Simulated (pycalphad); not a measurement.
Source of the numbers: pycalphad with the COST 507 light-alloy database (1999); pressure 1 atm. The data set is of 1999 and partly superseded. Amounts are mole fractions of atoms. Kinetics are ignored, which matters at the lower temperatures.

### Question
Give the equilibrium state of Mn-45.84Ti (at.%) at 500 K.

### Answer
ALPHA_TIMN, fraction 0.745, with 50.0 Ti at.%; LAVES_C14, fraction 0.255, with 33.7 Ti at.%.

### Question
Give the equilibrium state of Mn-45.84Ti (at.%) at 1250 K.

### Answer
BETA_TIMN, fraction 0.744, with 48.5 Ti at.%; LAVES_C14, fraction 0.256, with 38.1 Ti at.%.

Database names, with the compositions (at.%) that they take in these runs: LAVES_C14: Mn 60-66 Ti 34-40; BETA_TIMN: Mn 52 Ti 48; ALPHA_TIMN: Mn 50 Ti 50.
